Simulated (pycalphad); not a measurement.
All values are pycalphad results on the COST 507 light-alloy database (1999) (1 atm), not direct measurements. These are 1990s assessments: newer ones move some temperatures and phases.

Task: How does the equilibrium phase assembly of Al-85.7Ce (at.%) change on cooling from 1750 K to 510 K?

Result: 
```json
[
 {"T (K)": "860.9", "phases above": "liquid", "phases below": "fcc + liquid"},
 {"T (K)": "857.5", "phases above": "fcc + liquid", "phases below": "AL_CEND3H + fcc"},
 {"T (K)": "523.1", "phases above": "AL_CEND3H + fcc", "phases below": "AL_CEND3L + fcc"}
]
```
Changes were sought between steps of 40 K, so a narrower field can be missed.

Database names, with the compositions (at.%) that they take in these runs: AL_CEND3H: Ce 75 Al 25; AL_CEND3L: Ce 75 Al 25.
